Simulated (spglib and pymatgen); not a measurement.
Simulated powder pattern, Cu Kα1, λ = 1.54056 Å (kinematic, ideal powder, no thermal factors, no anomalous dispersion; the 14 strongest lines at most, above 1 %, up to 2θ = 90°):

| 2θ (°) | I/Imax (%) |
|---|---|
| 15.09 | 57 |
| 16.19 | 21 |
| 17.22 | 20 |
| 30.46 | 100 |
| 32.72 | 84 |
| 34.84 | 19 |
| 37.52 | 22 |
| 37.56 | 22 |
| 46.26 | 15 |
| 49.99 | 13 |
| 51.15 | 14 |
| 52.13 | 19 |
| 52.16 | 19 |
| 62.08 | 12 |

Q: Pick the candidate that matches the pattern.
A. TaMnO4, P2/c (No. 13), a = 4.6424 Å, b = 5.6889 Å, c = 4.9743 Å, α = γ = 90.00°, β = 91.80°
B. NaSmO2, R-3m, hexagonal axes (No. 166), a = b = 3.5332 Å, c = 16.8441 Å, α = β = 90.00°, γ = 120.00°
C. TaMnO4, P-1 (No. 2), a = 4.6545 Å, b = 4.9990 Å, c = 5.7017 Å, α = 87.06°, β = 86.24°, γ = 88.47°
D. NaTa4O8, Cm (No. 8), a = 9.6283 Å, b = 10.2909 Å, c = 9.6193 Å, α = γ = 90.00°, β = 95.74°

A: D, NaTa4O8, Cm (No. 8), a = 9.6283 Å, b = 10.2909 Å, c = 9.6193 Å, α = γ = 90.00°, β = 95.74°

Other candidates: TaMnO4, DFT-relaxed, Materials Project mp-1306705; NaSmO2, DFT-relaxed, Materials Project mp-756034; TaMnO4, DFT-relaxed, Materials Project mp-1208589.

Structure: Materials Project mp-1220959, relaxed with DFT. By spglib and pymatgen, symprec 0.01 Å.
